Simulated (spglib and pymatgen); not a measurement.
Film: Sr2Li7CuN4, Imm2 (No. 44), a = 3.7441 Å, b = 3.8559 Å, c = 27.2910 Å, α = β = γ = 90.00°.

Substrate: Si, Fd-3m, origin choice 1 (No. 227), a = b = c = 5.4437 Å, α = β = γ = 90.00°; face (111).

Problem. How well do low-index faces of Sr2Li7CuN4 match Si (111)? Give a small common cell within about 3 % in length and 1 % in angle.

Solution. This is not unique; one that fits is lattice matching after Zur and McGill, cells up to 250 Å², about 3 % in length and 1 % in angle, strain as put on the film; geometry alone, chemistry at the interface ignored.

```csv
film face,film meshes,substrate meshes,area (Å²),side 1 (Å),side 2 (Å),angle (°),strain 1 (%),strain 2 (%)
(100),1,8,102.7,3.85,26.67,90.0,-0.2,-2.3
(010),1,8,102.7,3.85,26.67,90.0,+2.8,-2.3
(001),7,8,102.7,3.85,26.67,90.0,+2.8,-1.2
(110),none,–,–,–,–,–,–,–
```

Si: The structure is the DFT-relaxed one (GGA, GGA+U or r2SCAN) of Materials Project entry mp-149.

The structure is the DFT-relaxed one (GGA, GGA+U or r2SCAN) of Materials Project entry mp-1218762. Analysis: spglib and pymatgen, 0.01 Å.
